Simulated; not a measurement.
Space group Pm-3m (No. 221); a = 3.956 Å, b = 3.956 Å, c = 3.956 Å, α = 90.00°, β = 90.00°, γ = 90.00°

```tsv
atom	site	symmetry	x	y	z
Li	1a	m-3m	0.0000	0.0000	0.0000
Nb	1b	m-3m	0.5000	0.5000	0.5000
O	3c	4/mm.m	0.0000	0.5000	0.5000
```

Problem. Which reflections appear in the electron diffraction pattern down [100]?

Solution. one of each Friedel pair, out to 0.76 1/Å (kinematic intensities, thin crystal, no double diffraction; above 0.5 % of the strongest):

```json
[
 {"hkl": "010", "g (1/Å)": "0.253", "d (Å)": "3.956", "I (%)": "79"},
 {"hkl": "001", "g (1/Å)": "0.253", "d (Å)": "3.956", "I (%)": "79"},
 {"hkl": "011", "g (1/Å)": "0.357", "d (Å)": "2.797", "I (%)": "37"},
 {"hkl": "0 1 -1", "g (1/Å)": "0.357", "d (Å)": "2.797", "I (%)": "37"},
 {"hkl": "020", "g (1/Å)": "0.506", "d (Å)": "1.978", "I (%)": "100"},
 {"hkl": "002", "g (1/Å)": "0.506", "d (Å)": "1.978", "I (%)": "100"},
 {"hkl": "021", "g (1/Å)": "0.565", "d (Å)": "1.769", "I (%)": "28"},
 {"hkl": "0 2 -1", "g (1/Å)": "0.565", "d (Å)": "1.769", "I (%)": "28"},
 {"hkl": "012", "g (1/Å)": "0.565", "d (Å)": "1.769", "I (%)": "28"},
 {"hkl": "0 1 -2", "g (1/Å)": "0.565", "d (Å)": "1.769", "I (%)": "28"},
 {"hkl": "022", "g (1/Å)": "0.715", "d (Å)": "1.399", "I (%)": "48"},
 {"hkl": "0 2 -2", "g (1/Å)": "0.715", "d (Å)": "1.399", "I (%)": "48"},
 {"hkl": "030", "g (1/Å)": "0.758", "d (Å)": "1.319", "I (%)": "15"},
 {"hkl": "003", "g (1/Å)": "0.758", "d (Å)": "1.319", "I (%)": "15"}
]
```

Relaxed structure: PBE, not spin-polarised, no dispersion term. These elements were put into this structure type; it need not be a real phase. Worked out with spglib and pymatgen to 0.01 Å.
